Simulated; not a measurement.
A set of related cells and their volume per atom.

Cell A: Ir (fcc, Fm-3m), 1 atom in the cell; spin state with PBE: run without spin, k-point mesh 26×26×26 on the run's own vectors.
```yaml
crystal:
  lattice:
    - [0.00000, 1.93575, 1.93575]
    - [1.93575, 0.00000, 1.93575]
    - [1.93575, 1.93575, 0.00000]
  atoms:
    - { symbol: Ir, position: [0.00000, 0.00000, 0.00000] }
```

Cell B: Ir (hcp, P6₃/mmc), 2 atoms in the cell; this is a structure built by hand that this text hasn't matched to a measured one; spin state with PBE: run without spin, k-point mesh 30×30×14 on the run's own vectors.
```
Ir
1.0
    2.74903     0.00000     0.00000
   -1.37451     2.38073     0.00000
    0.00000     0.00000     4.45523
Ir
2
Cartesian
  0.00000   1.58715   3.34142
  1.37451   0.79358   1.11381
```

Plane-wave PAW calculations with the program, its default PAW set. Each column's cells are at rest at that level. No structure search was made; lower ones may exist. The meshes named are those of the closing points.

Values (Å³):

```
system    PBE  r2SCAN (own geometry)
------  -----  ---------------------
A       14.51                  14.21
B       14.58                  14.28
```

With PBE the value of B exceeds that of A by 0.07 Å³. With r2SCAN (own geometry) the value of B exceeds that of A by 0.07 Å³.
